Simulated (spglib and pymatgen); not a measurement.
Film: Co(BW)2, Immm (No. 71), a = 3.1706 Å, b = 4.5440 Å, c = 7.0701 Å, α = β = γ = 90.00°.

Substrate: InP, F-43m (No. 216), a = b = c = 5.9039 Å, α = β = γ = 90.00°; face (110).

Task: How well do low-index faces of Co(BW)2 match InP (110)? Give a small common cell within about 3 % in length and 1 % in angle.

Result: One answer among several that fit: lattice matching after Zur and McGill, cells up to 250 Å², about 3 % in length and 1 % in angle, strain as put on the film; geometry alone, chemistry at the interface ignored.

```json
[
 {"film face": "(100)", "film meshes": "none", "substrate meshes": "–", "area (Å²)": "–", "side 1 (Å)": "–", "side 2 (Å)": "–", "angle (°)": "–", "strain 1 (%)": "–", "strain 2 (%)": "–"},
 {"film face": "(010)", "film meshes": "none", "substrate meshes": "–", "area (Å²)": "–", "side 1 (Å)": "–", "side 2 (Å)": "–", "angle (°)": "–", "strain 1 (%)": "–", "strain 2 (%)": "–"},
 {"film face": "(001)", "film meshes": "16", "substrate meshes": "9", "area (Å²)": "221.8", "side 1 (Å)": "12.52", "side 2 (Å)": "17.71", "angle (°)": "90.0", "strain 1 (%)": "-1.2", "strain 2 (%)": "-2.6"},
 {"film face": "(110)", "film meshes": "none", "substrate meshes": "–", "area (Å²)": "–", "side 1 (Å)": "–", "side 2 (Å)": "–", "angle (°)": "–", "strain 1 (%)": "–", "strain 2 (%)": "–"}
]
```

InP: The structure is the DFT-relaxed one (GGA, GGA+U or r2SCAN) of Materials Project entry mp-20351.

Coordinates from mp-7573 of the Materials Project (computed, not measured). (spglib and pymatgen; tolerance 0.01 Å.)
